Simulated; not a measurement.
This concerns the work of separation: the energy to part the stack into its two relaxed parts, divided by the in-plane area. Reaction: cell A → cell B + cell C.

Cell A: a stack of composition W7Sb16Se14 on the in-plane vectors of Sb (R-3m) (0001), but not a cut of that crystal, 37 atoms, hexagonal cell of 8.65 Å (64.8 Å²), symmetry P3, 11.9 Å thick under 15 Å of vacuum, so it may be strained; planes from bottom to top: Se7 | W7 | Se7 | Sb4 × 4, its two faces unlike (dipole correction applied); a model cell; partly filled levels (a metallic host or states in the gap) with PBE; spin state with PBE: run without spin, k-point mesh 5×5×1.
```xyz
37
Lattice="8.6470 0.0000 0.0000 -4.3235 7.4885 0.0000 0.0000 0.0000 27.2944" Properties=species:S:1:pos:R:3 pbc="T T T"
Se     1.8564     0.3649     7.7321
W      0.6176     1.7830     9.4324
Se     1.8559     0.3513    11.1225
Se     1.2263     3.5648     7.7321
W     -0.0010     4.9929     9.4269
Se     1.2384     3.5712    11.1225
Se     0.6176     6.7753     7.7363
W      3.7068     0.7138     9.4269
Se     0.6176     6.7753    11.1283
Se     4.3166     2.4932     7.7222
W      3.0833     3.9300     9.4088
Se     4.3137     2.5115    11.0937
Se     3.7067     5.7129     7.7222
W      2.4706     7.1308     9.4269
Se     3.7240     5.7063    11.0937
Se     7.4171     1.4192     7.7321
W      6.1724     2.8448     9.4088
Se     7.4056     1.4264    11.1225
Se    -1.8470     4.6312     7.7222
W     -3.0794     6.0626     9.4088
Se    -1.8613     4.6196    11.0937
Sb     0.6176     1.7830    14.3225
Sb     0.5883     4.2652    15.8708
Sb     2.7751     3.0434    18.0846
Sb     0.6176     1.7830    19.6026
Sb    -1.5326     5.5769    14.3478
Sb     2.7819     0.5672    15.8708
Sb     0.6176     6.7753    18.0884
Sb    -1.5369     5.5164    19.6064
Sb     4.9784     1.7482    14.3478
Sb     4.9411     4.2791    15.8172
Sb    -1.5527     3.0212    18.0846
Sb     4.9282     1.7822    19.6064
Sb     2.7306     5.5123    14.3478
Sb     7.1296     0.5165    15.8708
Sb    -3.6930     6.7728    18.0846
Sb     2.7852     5.5389    19.6064
```

Cell B: a sheet of composition W7Se14 on the in-plane vectors of Sb (R-3m) (0001), but not a cut of that crystal, 21 atoms, hexagonal cell of 8.65 Å (64.8 Å²), symmetry P-6m2, 3.4 Å thick under 16 Å of vacuum, so it may be strained; planes from bottom to top: Se7 | W7 | Se7; a model cell; spin state with PBE: run without spin, k-point mesh 5×5×1.
```
CELL_PARAMETERS angstrom
      8.64697     0.00000     0.00000
     -4.32348     7.48849     0.00000
      0.00000     0.00000    19.16862
ATOMIC_POSITIONS crystal
  Se 0.23810 0.04762 0.41177
  W  0.19048 0.23810 0.50000
  Se 0.23810 0.04762 0.58823
  Se 0.38095 0.47619 0.41177
  W  0.33333 0.66667 0.50000
  Se 0.38095 0.47619 0.58823
  Se 0.52381 0.90476 0.41177
  W  0.47619 0.09524 0.50000
  Se 0.52381 0.90476 0.58823
  Se 0.66667 0.33333 0.41177
  W  0.61905 0.52381 0.50000
  Se 0.66667 0.33333 0.58823
  Se 0.80952 0.76190 0.41177
  W  0.76190 0.95238 0.50000
  Se 0.80952 0.76190 0.58823
  Se 0.95238 0.19048 0.41177
  W  0.90476 0.38095 0.50000
  Se 0.95238 0.19048 0.58823
  Se 0.09524 0.61905 0.41177
  W  0.04762 0.80952 0.50000
  Se 0.09524 0.61905 0.58823
```

Cell C: a slab of Sb (R-3m) cut along (0001), 16 atoms, hexagonal cell of 8.65 Å (64.8 Å²), symmetry P-3m1, 5.3 Å thick under 16 Å of vacuum, in-plane vectors held at the crystal's; planes from bottom to top: Sb4 × 4, in two layers with no bond between them; all atoms within 0.5 Å of the crystal's sites, so no reconstruction; spin state with PBE: run without spin, k-point mesh 5×5×1.
```yaml
crystal:
  lattice:
    - [8.64697, 0.00000, 0.00000]
    - [-4.32348, 7.48849, 0.00000]
    - [0.00000, 0.00000, 21.07568]
  atoms:
    - { symbol: Sb, position: [0.19048, 0.23810, 0.37466] }
    - { symbol: Sb, position: [0.35714, 0.57143, 0.44692] }
    - { symbol: Sb, position: [0.52381, 0.40476, 0.55308] }
    - { symbol: Sb, position: [0.19048, 0.23810, 0.62534] }
    - { symbol: Sb, position: [0.19048, 0.73810, 0.37466] }
    - { symbol: Sb, position: [0.35714, 0.07143, 0.44692] }
    - { symbol: Sb, position: [0.52381, 0.90476, 0.55308] }
    - { symbol: Sb, position: [0.19048, 0.73810, 0.62534] }
    - { symbol: Sb, position: [0.69048, 0.23810, 0.37466] }
    - { symbol: Sb, position: [0.85714, 0.57143, 0.44692] }
    - { symbol: Sb, position: [0.02381, 0.40476, 0.55308] }
    - { symbol: Sb, position: [0.69048, 0.23810, 0.62534] }
    - { symbol: Sb, position: [0.69048, 0.73810, 0.37466] }
    - { symbol: Sb, position: [0.85714, 0.07143, 0.44692] }
    - { symbol: Sb, position: [0.02381, 0.90476, 0.55308] }
    - { symbol: Sb, position: [0.69048, 0.73810, 0.62534] }
```

All numbers come from an electronic-structure code, plane waves with PAW, the program's default PAW set, cutoff 420 eV, 500 eV for r2SCAN. The structures are at rest with PBE+D3(BJ), within the held lattices; other levels are single points on them. Neutral cells; Fermi-Dirac smearing of at most 0.10 eV in the solids, energies taken to zero width. The lattices are those relaxed with PBE+D3(BJ) or held as stated, so at other levels the solids can be strained, which adds to the spread. Larger cells are relaxed from a start prepared with the learned potential CHGNet, on a coarser mesh till forces fall under 0.03 eV/Å, which some starts already meet. A dispersion term (D3(BJ), or D4 for r2SCAN) was computed beside these levels and is taken off wherever the name lacks it. Nuclei at rest; no vibrational terms. Cells are local rest points, mostly with their start's symmetry. Spin-orbit coupling is left out. No Hubbard U is applied. No correction for cell size. Cell A has symmetry P3 and got no random move, so less symmetric positions, which may lie lower, weren't tried. Cell B has symmetry P-6m2 and got no random move, so less symmetric positions, which may lie lower, weren't tried.

Levels: PBE, PBE+D3(BJ), LDA, RPBE, r2SCAN, r2SCAN+D4.

Is the change downhill or uphill at each level?

downhill: PBE (-0.08), RPBE (-0.23); uphill: PBE+D3(BJ) (0.38), LDA (0.17), r2SCAN+D4 (0.18); too close to call: r2SCAN (-0.02) (values in J/m²; within 0.05 J/m² of zero counts as too close to call). The levels span 0.61 J/m², from RPBE (-0.23) to PBE+D3(BJ) (0.38). They disagree on the sign.
